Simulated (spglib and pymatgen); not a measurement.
Space group Pmm2 (No. 25); a = 5.8942 Å, b = 8.3487 Å, c = 5.9529 Å, α = 90.00°, β = 90.00°, γ = 90.00°

| atom | site | symmetry | x | y | z |
|---|---|---|---|---|---|
| Sr | 2g | m.. | 0.0000 | 0.2543 | 0.4843 |
| Sr | 2h | m.. | 0.5000 | 0.2486 | 0.0097 |
| Cd | 1c | mm2 | 0.5000 | 0.0000 | 0.5285 |
| Cd | 1b | mm2 | 0.0000 | 0.5000 | 0.0019 |
| W | 1a | mm2 | 0.0000 | 0.0000 | 0.0322 |
| W | 1d | mm2 | 0.5000 | 0.5000 | 0.5089 |
| O | 2f | .m. | 0.2688 | 0.5000 | 0.2749 |
| O | 2f | .m. | 0.2647 | 0.5000 | 0.7372 |
| O | 2g | m.. | 0.0000 | 0.2329 | 0.0412 |
| O | 2h | m.. | 0.5000 | 0.2675 | 0.5147 |
| O | 2e | .m. | 0.2230 | 0.0000 | 0.2759 |
| O | 2e | .m. | 0.2447 | 0.0000 | 0.8163 |

Task: Generate every atomic position in the conventional cell.

Result: 20 atoms, in fractional coordinates:

| atom | x | y | z |
|---|---|---|---|
| Sr | 0.0000 | 0.2543 | 0.4843 |
| Sr | 0.0000 | 0.7457 | 0.4843 |
| Sr | 0.5000 | 0.2486 | 0.0097 |
| Sr | 0.5000 | 0.7514 | 0.0097 |
| Cd | 0.5000 | 0.0000 | 0.5285 |
| Cd | 0.0000 | 0.5000 | 0.0019 |
| W | 0.0000 | 0.0000 | 0.0322 |
| W | 0.5000 | 0.5000 | 0.5089 |
| O | 0.2688 | 0.5000 | 0.2749 |
| O | 0.7312 | 0.5000 | 0.2749 |
| O | 0.2647 | 0.5000 | 0.7372 |
| O | 0.7353 | 0.5000 | 0.7372 |
| O | 0.0000 | 0.2329 | 0.0412 |
| O | 0.0000 | 0.7671 | 0.0412 |
| O | 0.5000 | 0.2675 | 0.5147 |
| O | 0.5000 | 0.7325 | 0.5147 |
| O | 0.2230 | 0.0000 | 0.2759 |
| O | 0.7770 | 0.0000 | 0.2759 |
| O | 0.2447 | 0.0000 | 0.8163 |
| O | 0.7553 | 0.0000 | 0.8163 |

The structure is the DFT-relaxed one (GGA, GGA+U or r2SCAN) of Materials Project entry mp-1179262. Worked out with spglib and pymatgen to 0.01 Å.
